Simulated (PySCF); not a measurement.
Gas-phase reaction: TiBr4 + 4 H + 2 Cl2 = TiCl4 + 4 HBr

Method: PySCF energies (xtb for GFN2) plus ideal-gas RRHO corrections (1 bar). † marks an energy on the PBE0/def2-TZVP geometry and frequencies; other levels use their own. CCSD(T) freezes the core. Open shells (unrestricted): H (multiplicity 2); the rest are closed-shell singlets. GFN2 has no spin-polarisation term. Br: all electrons, no relativistic terms. CCSD(T) isn't extrapolated to the basis-set limit. The harmonic model lacks anharmonicity and excited electronic states, which grow with temperature; levels with a mode under 35 cm⁻¹ are left out. Soft modes under 120 cm⁻¹ make the harmonic entropy rough for TiBr4, TiCl4. Warning, large T1 diagnostic: TiCl4 (CCSD(T)/def2-SVP†).

ΔH° and ΔS° at 298 K: CCSD(T)/def2-SVP† -1250 kJ, -156 J/K; GFN2-xTB -1219 kJ, -159 J/K; HF/def2-TZVP† -1084 kJ, -156 J/K; M06-2X/def2-TZVP† -1204 kJ, -156 J/K.

### Question
With the heat capacities included, give log10 K (1 bar) at 800, 1000, 1200, 1600, 2500 K from CCSD(T)/def2-SVP†, GFN2-xTB, HF/def2-TZVP†, M06-2X/def2-TZVP†.

### Answer
```csv
T (K),CCSD(T)/def2-SVP†,GFN2-xTB,HF/def2-TZVP†,M06-2X/def2-TZVP†
800,72.7,70.6,61.9,69.7
1000,56.1,54.4,47.5,53.7
1200,45.0,43.5,37.8,43.0
1600,31.0,29.9,25.6,29.5
2500,15.7,15.1,12.3,14.8
```
